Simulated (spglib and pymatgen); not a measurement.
# Lu$_{2}$Al$_{3}$Co in P6₃/mmc

Space group P6₃/mmc (No. 194); a = b = 5.3767 Å, c = 8.4684 Å, α = β = 90.00°, γ = 120.00°

| atom | site | symmetry | x | y | z |
|---|---|---|---|---|---|
| Lu | 4f | 3m. | 0.3333 | 0.6667 | 0.0574 |
| Al | 6h | mm2 | 0.3269 | 0.1634 | 0.2500 |
| Co | 2a | -3m. | 0.0000 | 0.0000 | 0.0000 |

Describe the stacking of atomic layers parallel to (100) and the surface mesh of an ideal cut.

Surface mesh 5.377 Å × 8.468 Å, angle 90.0°, area 45.53 Å². The stacking repeats (up to a lateral shift) every 4.656 Å. Layers (atoms within 0.1 Å grouped), per mesh:

```json
[
 {"layer": "1", "height (Å)": "0.01", "atoms": "Lu2 Al", "gap to next (Å)": "0.78"},
 {"layer": "2", "height (Å)": "0.79", "atoms": "Al2", "gap to next (Å)": "0.76"},
 {"layer": "3", "height (Å)": "1.55", "atoms": "Co2", "gap to next (Å)": "0.76"},
 {"layer": "4", "height (Å)": "2.31", "atoms": "Al2", "gap to next (Å)": "0.78"},
 {"layer": "5", "height (Å)": "3.09", "atoms": "Al Lu2", "gap to next (Å)": "1.57"}
]
```

The structure is the DFT-relaxed one (GGA, GGA+U or r2SCAN) of Materials Project entry mp-16490. (spglib and pymatgen; tolerance 0.01 Å.)
